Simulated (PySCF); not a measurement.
Gas-phase reaction: 2 AlCl₂NH₂ + 2 Al → N₂ + 4 Cl + 4 AlH

Computed with PySCF and rigid-rotor harmonic-oscillator thermochemistry at 1 bar. † marks an energy on the PBE0/def2-TZVP geometry and frequencies; other levels use their own. MP2 freezes the core. 6-31G* has spherical d functions here. Open shells (unrestricted): Al (multiplicity 2), Cl (multiplicity 2); the rest are closed-shell singlets. Spin-orbit splitting is ignored; it lowers the true energy and changes the entropy of Al, Cl. AlCl₂NH₂: computed as isolated molecules; such fragments, hydroxides, amides, oligomers or adducts are transient or little studied in the gas. MP2 isn't extrapolated to the basis-set limit.

```
level               ΔH°(298 K), kJ
------------------  --------------
HF/6-31G*                        …
MP2/def2-TZVPP†               1873
PBE0/def2-TZVP                1834
r2SCAN/def2-TZVP†                …
LDA/def2-TZVP†                   …
ωB97X-V/def2-TZVP†            1812
```

**Question.** Fill in the missing entries.

**Answer.** 
- HF/6-31G*, ΔH°(298 K), kJ: 1416
- r2SCAN/def2-TZVP†, ΔH°(298 K), kJ: 1906
- LDA/def2-TZVP†, ΔH°(298 K), kJ: 2080
